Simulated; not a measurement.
Input and output of a self-consistent single point for SrTiO3 (P1, 5 atoms in the cell) (unnamed code).

Method: HSE06, default PAW files made with PBE (plane waves; the unnamed code).

```
CELL_PARAMETERS angstrom
      3.91270     0.00000     0.00000
      0.00000     3.91270     0.00000
      0.00000     0.00000     3.91270
ATOMIC_POSITIONS crystal
  Sr 0.00773 0.99275 0.99927
  Ti 0.52837 0.51082 0.51041
  O  0.49685 0.01131 0.50404
  O  0.99135 0.50366 0.48886
  O  0.47570 0.48146 0.99741
```

Reference input (self-consistent single point, DFT, HSE06, plane waves, default PAW files made with PBE): basis.ecutwfc = 420 eV; kpoints.mp_grid.grid = 4 4 4; hamiltonian.xc = hse06; hamiltonian.pseudopotentials = {kind: paw} (the program's default PAW files); scf.occupations.method = fixed. This run's input differs from it in these lines:

Input for the unnamed code:
```diff
@@ -12,3 +12,3 @@
 basis:
-  ecutwfc: 420.0 eV
+  ecutwfc: 250.0 eV
 kpoints:
```

Output, abridged:

```
   [... inner SCF lines left out ...]
SCF 1 stopped early in 6 iterations: F = -7748.177956 eV  dr2 = 2.99e-4
Functional: x = pbe(κ = 0.804, μ = 0.2195149727645171) + 0.25 (exact − pbe) at short range (hse, ω = 0.20786987370883472 Å⁻¹), c = pbe(β = 0.06672455060314922); HSE06 as pw.x's `hse` composes it (authors' and Libxc's form: `xc: wpbeh`)
Exchange kernel: α = 0.2500, screened, ω = 0.2079 Å⁻¹, Wigner–Seitz truncation, v(0) = 1032.6738 eV·Å³, q-mesh 4×4×4, nearest image of the exchange supercell L = 15.65 Å, pair-density grid 18×18×18, without the augmentation charges, whose exchange [...]
   [... lines left out ...]
hybrid outer 2: dexx = +2.528e-6 eV, tail = 6.74e-8 eV, Δε = 7.26e-3 eV (about 2.02e-4 eV left of the loop's levels), ΔF = 9.53e-3 eV/Å (tail 1.21e-3)
Exchange kernel: α = 0.2500, screened, ω = 0.2079 Å⁻¹, Wigner–Seitz truncation, v(0) = 1032.6738 eV·Å³, q-mesh 4×4×4, nearest image of the exchange supercell L = 15.65 Å, pair-density grid 18×18×18, without the augmentation charges, whose exchange [...]
SCF 4 converged in 2 iterations: F = -7750.267907 eV  dr2 = 2.41e-9
hybrid outer 3: dexx = +2.260e-9 eV, tail = 5.32e-9 eV, Δε = 2.34e-4 eV (about 7.06e-5 eV left of the loop's levels), ΔF = 1.45e-4 eV/Å (tail 2.12e-4)
hybrid SCF converged: 3 outer / 14 inner (+6 warm-up), last move |dexx| = 2.26e-9 eV, tail = 5.32e-9 eV
Stability not checked (fock_operator)
Free energy (F): -7750.267907 eV
Frozen-core exchange: fock
Internal energy: -7750.267907 eV  (E = F + TS)
E sigma→0 (E₀):  -7750.267907 eV
Fermi energy:    8.916813 eV
--- Forces (eV/Å), atoms counted from 1 ---
  atom   1  Sr     0.19784462     0.31230835     0.12705221
  atom   2  Ti    -0.78144259    -0.33162967    -0.06534520
  atom   3  O      0.08264071    -0.96817429    -0.08278349
  atom   4  O     -0.02580542     0.25912118     0.19148223
  atom   5  O      0.52671295     0.72840238    -0.17052160
--- Stress (GPa, compression-positive) ---
       -1.134387       0.307177       0.347490
        0.307177      -7.158367       0.337901
        0.347490       0.337901      -7.491750
  P = ⅓ Tr σ = -5.2615 GPa (-52.615 kbar)
  The stress holds the Pulay correction. Without it, at fixed plane waves, as pw.x and ABINIT print it: P = -77.3147 GPa
```

The run converged, with 20 iterations in all over 4 SCF loops. Against the reference run the free energy rises by 1.17 eV/atom, the pressure goes from -1.14 to -5.26 GPa, the largest force goes from 0.919 to 0.975 eV/Å and the gap on the mesh goes from 3.460 to 3.513 eV.

The starting cell comes from a database of computed structures (which also holds hypothetical and non-ambient phases and stackings), without a prior relaxation at this level. Its atoms were displaced at random from the sites of space group no. 221. The unnamed code's pressure includes its estimate of the finite-basis (Pulay) stress. Without the estimate this run gives -77.31 GPa. The cutoff lies below the one recommended for these files.
